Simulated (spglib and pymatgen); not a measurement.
An unreduced description of a crystal follows.

```xyz
10
Lattice="-1.4682 -4.4639 4.1551 0.6068 6.2287 0.4271 -2.5980 11.0311 -2.0250" Properties=species:S:1:pos:R:3 pbc="T T T"
B     -1.8076    11.3942    -0.5741
B     -1.2427     3.6467     2.5159
Ho    -1.5251     7.5205     0.9709
Ho    -3.5582    10.8040     2.0359
O     -1.3534     5.5626    -0.1998
O     -0.5104     0.4574     1.9249
O     -2.5399    14.5836     0.0169
O     -1.4825     4.1379     3.7914
O     -2.3037     3.2497     1.7144
O     -3.0360     6.4390     2.3054
```

Q: Determine the space group and list the independent atoms.

A: Trigonal, point group -3m, Pearson symbol hR10; the primitive cell holds 10 atoms. Sites, in one of the equivalent choices of origin:

Space group R-3c, hexagonal axes (No. 167); a = 4.985 Å, b = 4.985 Å, c = 16.720 Å, α = 90.00°, β = 90.00°, γ = 120.00°

```
atom  site  symmetry       x       y       z
----  ----  --------  ------  ------  ------
Ho      6b       -3.  0.0000  0.0000  0.0000
B       6a        32  0.0000  0.0000  0.2500
O      18e        .2  0.2784  0.2784  0.2500
```

Structure: Materials Project mp-754409, relaxed with DFT. (spglib and pymatgen; tolerance 0.01 Å.)
